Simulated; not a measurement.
Calculation: frozen-core CCSD(T)/def2-TZVPP // B3LYP-D3(BJ)/def2-TZVP.

Input for the program:
```yaml
crystal:
  periodic: [false, false, false]
  atoms:
    - { symbol: B, position_ang: [-1.737342, 0.088409, -0.259742] }
    - { symbol: C, position_ang: [-0.528171, -0.622883, 0.352965] }
    - { symbol: C, position_ang: [0.685279, -0.14654, 0.176706] }
    - { symbol: C, position_ang: [1.866903, 0.349502, -0.016429] }
    - { symbol: H, position_ang: [-1.574332, 1.07948, -0.899066] }
    - { symbol: H, position_ang: [-2.836163, -0.344845, -0.099335] }
    - { symbol: H, position_ang: [-0.63032, -1.530354, 0.944469] }
    - { symbol: H, position_ang: [2.466073, 0.052125, -0.868971] }
    - { symbol: H, position_ang: [2.288073, 1.075104, 0.669406] }
basis:
  gaussian: { orbitals: def2-TZVPP }
correlation:
  method: ccsd_t
```

Output:

```
Functional definition: HF
1147 factors; integrals over basis functions are off by at most 1.1e-3 eV
mean field evaluation 1: about -3839.1081 eV, gradient 2.8e1 eV
mean field evaluation 2: about -3839.1133 eV, gradient 2.8e1 eV
mean field evaluation 4: about -3841.6178 eV, gradient 3.1e0 eV
mean field evaluation 8: about -3841.6620 eV, gradient 9.6e-2 eV
mean field evaluation 16: about -3841.6537 eV, gradient 8.5e-1 eV
mean field -3841.66211704 eV, -141.1784788291 hartree, gradient 3.7e-6 eV, S^2 0.000000; 0 other end points of the search recorded, 0 dependent functions left out
4 core orbitals not correlated
reference -3841.66211704 eV, -141.1784788291 hartree; 10, 10 occupied and 180, 180 virtual orbitals, 1147 factors
second order -15.44320105 eV of doubles, -0.00000000 eV of singles
cycle   1  -15.88810539 eV  change   -4.4e-1 eV  update   9.2e-2
cycle   2  -16.33013142 eV  change   -4.4e-1 eV  update   2.9e-2
cycle   3  -16.42692039 eV  change   -9.7e-2 eV  update   1.4e-2
cycle   4  -16.42202965 eV  change    4.9e-3 eV  update   3.5e-3
cycle   5  -16.42254961 eV  change   -5.2e-4 eV  update   1.4e-3
cycle   6  -16.42281164 eV  change   -2.6e-4 eV  update   3.7e-4
cycle   7  -16.42277178 eV  change    4.0e-5 eV  update   1.3e-4
cycle   8  -16.42282626 eV  change   -5.4e-5 eV  update   4.6e-5
cycle   9  -16.42284262 eV  change   -1.6e-5 eV  update   1.6e-5
perturbative correction -0.77613553 eV, -0.0285224548 hartree
Total energy: -3858.86109519 eV, -141.8105296183 hartree
```

Cost: very roughly 29 core-seconds.
